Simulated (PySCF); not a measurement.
Gas-phase reaction: GeH2 + 3 C3H8 ⇌ CH3GeH3 + 2 C4H10 (n-butane)

Method: PySCF energies plus ideal-gas RRHO corrections (1 bar). † marks an energy on the PBE0/def2-TZVP geometry and frequencies; other levels use their own. MP2 and CCSD(T) freeze the core. 6-31G* has spherical d functions here. All species are closed-shell singlets. B3LYP is the form with VWN-RPA correlation. Ge: all electrons, no relativistic terms. GeH2: computed as isolated molecules; such fragments, hydroxides, amides, oligomers or adducts are transient or little studied in the gas. MP2 isn't extrapolated to the basis-set limit. CCSD(T) isn't extrapolated to the basis-set limit.

```csv
level,"ΔH°(298 K), kJ"
B3LYP/def2-TZVP†,-124
CCSD(T)/def2-SVP†,(withheld)
HF/6-31G*,-118
MP2/def2-SVP†,(withheld)
r2SCAN/def2-TZVP†,-166
ωB97M-V/def2-TZVP†,(withheld)
```

Fill in the missing entries.


- CCSD(T)/def2-SVP†, ΔH°(298 K), kJ: -148
- MP2/def2-SVP†, ΔH°(298 K), kJ: -168
- ωB97M-V/def2-TZVP†, ΔH°(298 K), kJ: -149
